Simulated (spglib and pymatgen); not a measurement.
Space group P4/mmm (No. 123); a = b = 3.9474 Å, c = 7.9557 Å, α = β = γ = 90.00°

```tsv
atom	site	symmetry	x	y	z
Sr	2h	4mm	0.5000	0.5000	0.2530
Ti	1b	4/mmm	0.0000	0.0000	0.5000
Ru	1a	4/mmm	0.0000	0.0000	0.0000
O	2g	4mm	0.0000	0.0000	0.2541
O	2e	mmm.	0.0000	0.5000	0.5000
O	2f	mmm.	0.0000	0.5000	0.0000
```

Task: Treat the ions as point charges Sr +2, Ti +4, Ru +4, O -2: what are the Madelung potentials and the lattice sum per formula unit?

Result: Ewald energy -360.34 eV per Sr2TiRuO6 (-34768 kJ/mol). Potentials: Sr (2h) -19.60 V, Ti (1b) -45.39 V, Ru (1a) -44.70 V, O (2g) 23.38 V, O (2e) 23.46 V, O (2f) 23.64 V (zero of potential: the cell average). This is the point-charge term alone, without repulsion, polarisation or covalency.

Coordinates from mp-1218387 of the Materials Project (computed, not measured). Analysis: spglib and pymatgen, 0.01 Å.
